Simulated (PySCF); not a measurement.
Delta-SCF ions had no search for a lower state. Excitations are Tamm–Dancoff values on a coarser integration grid. The basis has no diffuse functions, so Rydberg states are missing or too high.

## C2H2O2, SMILES `OC=C=O` (C–C–O–H torsion 105°) (charge 0, multiplicity 1)

Method: PBE-D3(BJ)/def2-TZVP // r2SCAN-D4/def2-TZVP (PySCF).

```yaml
HOMO: -5.45 eV
dipole_moment: 1.98 D
LUMO: -2.68 eV
HOMO–LUMO gap: 2.77 eV
S1 excitation (TDA): 2.94 eV
S1 oscillator strength: 0.001
T1 excitation (TDA): 2.46 eV
S1–T1 gap (TDA): 0.48 eV
vertical ionisation energy (Delta-SCF): 9.15 eV
total_energy: -6194.71 eV
cost: roughly 70 core-seconds
```

```xyz
6

O      2.1291    -0.1364     0.7656
C      1.0779     0.0145     0.2896
C     -0.1074     0.1915    -0.2638
O     -1.1465    -0.6853     0.0358
H     -0.2225     0.9410    -1.0390
H     -1.7503    -0.2364     0.6412
```
